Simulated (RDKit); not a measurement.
Input file for RDKit: UFF on C3H9N (SMILES CCCN).

```python
from rdkit import Chem
from rdkit.Chem import AllChem, rdDetermineBonds

blocks = [
'''13

C    -1.74480315    0.11749525    0.26686687
C    -0.44657760   -0.09421042   -0.50583741
C     0.79259877    0.15436772    0.34387084
N     2.01125091   -0.02575638   -0.44714525
H    -1.80872453   -0.55225887    1.12792476
H    -2.61611068   -0.06845518   -0.36303330
H    -1.81774115    1.14215885    0.63946893
H    -0.41275961   -1.11900904   -0.89263288
H    -0.40839308    0.56539586   -1.37627059
H     0.74818253   -0.49028632    1.23575161
H     0.77893431    1.18713011    0.70443813
H     2.83538963    0.17015188    0.10840889
H     2.08875368   -0.98672344   -0.76182690
''',
]
mol = None
for b in blocks:
    f = Chem.MolFromXYZBlock(b)
    rdDetermineBonds.DetermineBonds(f, charge=0)
    mol = f if mol is None else Chem.CombineMols(mol, f)
Chem.SanitizeMol(mol)
print(Chem.MolToSmiles(Chem.RemoveHs(mol)))
ff = AllChem.UFFGetMoleculeForceField(mol, vdwThresh=100.0, ignoreInterfragInteractions=False)
e = ff.CalcEnergy()
print(f'UFF energy {e:.6f} kcal/mol')
```

Program output:

```
CCCN
UFF energy 5.266042 kcal/mol
```

The run finished.

Cost: roughly 0.03 core-seconds.
